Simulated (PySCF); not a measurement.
Gas-phase reaction: 2 In(CH₃)₂NH₂ + 3 C₄H₆ (butadiene) = 2 In(CH₃)₃ + 2 CN + 2 C₄H₈ (isobutene)

Computed with PySCF and rigid-rotor harmonic-oscillator thermochemistry at 1 bar. † marks an energy on the PBE0/def2-TZVP geometry and frequencies; other levels use their own. Open shells (unrestricted): CN (multiplicity 2); the rest are closed-shell singlets. In: scalar-relativistic def2 core potential, no spin-orbit coupling. Methyl groups turn as free rotors in In(CH₃)₂NH₂, In(CH₃)₃. In(CH₃)₂NH₂: computed as isolated molecules; such fragments, hydroxides, amides, oligomers or adducts are transient or little studied in the gas. The harmonic model lacks anharmonicity and excited electronic states, which grow with temperature; levels with a mode under 35 cm⁻¹ are left out. Internal rotation in C₄H₆ (butadiene), C₄H₈ (isobutene) is treated as a harmonic vibration of one conformer, which makes the entropy rough. Soft modes under 120 cm⁻¹ make the harmonic entropy rough for In(CH₃)₂NH₂, In(CH₃)₃.

```
level               ΔE electronic, kJ  ΔH°(298 K), kJ  ΔS°(298 K), J/K  ΔG°(1600 K), kJ
------------------  -----------------  --------------  ---------------  ---------------
BLYP/def2-TZVP†                   575             554              141              345
M06-2X/def2-TZVP†                 602             581              141              373
PBE/def2-SVP                      584             564              131              372
PBE/def2-TZVP†                    590             568              141              360
r2SCAN/def2-TZVP†                 584             562              141              354
LDA/def2-TZVP†                    693             671              141              463
ωB97X-V/def2-TZVP†                592             571              141              362
```
ΔH° is lowest at BLYP/def2-TZVP† and highest at LDA/def2-TZVP†. No reference value is set beside these.
